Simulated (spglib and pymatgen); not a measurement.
An unreduced description of a crystal follows.

```
CELL_PARAMETERS angstrom
     13.38511     0.00000     0.00000
     -6.69256    -2.81924     0.00000
      0.73804     5.63848    -6.74636
ATOMIC_POSITIONS crystal
  Cl 0.62265 0.38356 0.76645
  Cl 0.05197 0.88480 0.51707
  O  0.36047 0.89438 0.25710
  O  0.83155 0.83824 0.25654
  O  0.31757 0.37912 0.02698
  O  0.53509 0.58444 0.37010
  O  0.84367 0.43302 0.02642
  O  0.13311 0.67108 0.91342
  Se 0.70018 0.66690 0.40665
  Se 0.97738 0.60734 0.87687
  Sr 0.33839 0.71152 0.92966
  Sr 0.85429 0.16814 0.14176
  Sr 0.33777 0.55992 0.35386
```

### Question
Find the space group, the conventional cell and the occupied Wyckoff positions.

### Answer
Monoclinic, point group 2, Pearson symbol mS26; the primitive cell holds 13 atoms. Sites, in one of the equivalent choices of origin:

Space group C2 (No. 5); a = 13.3851 Å, b = 5.6385 Å, c = 6.7866 Å, α = γ = 90.00°, β = 96.24°

```
atom  site  symmetry       x       y       z
----  ----  --------  ------  ------  ------
Sr      4c         1  0.2124  0.4989  0.2121
Sr      2a         2  0.0000  0.9827  0.0000
Se      4c         1  0.0965  0.4982  0.7351
Cl      4c         1  0.3394  0.4997  0.6247
O       4c         1  0.3569  0.2349  0.1153
O       4c         1  0.3578  0.7624  0.1148
O       4c         1  0.0273  0.5029  0.2283
```

Structure: Materials Project mp-1218418, relaxed with DFT. (spglib and pymatgen; tolerance 0.01 Å.)
